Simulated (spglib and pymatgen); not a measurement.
# Cs(OsO3)2 structure problem

A powder of Cs(OsO₃)₂ is cubic.

Simulated powder pattern, Fe Kα, λ = 1.93735 Å (kinematic, ideal powder, no thermal factors, no anomalous dispersion; the 18 strongest lines at most, above 1 %, up to 2θ = 90°):

```csv
2θ (°),I/Imax (%)
18.95,31
31.19,12
36.75,100
38.45,52
44.70,6.0
48.96,2.4
55.51,2.9
59.20,33
65.06,37
68.44,5.3
73.91,4.2
77.12,14
78.18,23
82.38,3.0
85.51,4.1
```

### Question
What lattice and cell parameters give these lines?

### Answer
With 1/d² = (h² + k² + l²)/a², the values of sin²θ stand in the ratios 3 : 8 : 11 : 12 : 16 : 19 : 24 : 27 : 32 : 35 : 40 : 43 : 44 : 48 : 51. Centring F, a = b = c = 10.1906 Å, α = β = γ = 90.00°. Lines: 18.95° (111), 31.19° (220), 36.75° (311), 38.45° (222), 44.70° (400), 48.96° (331), 55.51° (422), 59.20° (511)+(333), 65.06° (440), 68.44° (531), 73.91° (620), 77.12° (533), 78.18° (622), 82.38° (444), 85.51° (551)+(711). The structure behind the pattern has space group Fd-3m, origin choice 1 (No. 227); the lines alone need not fix it.

Coordinates from mp-559998 of the Materials Project (computed, not measured). Worked out with spglib and pymatgen to 0.01 Å.
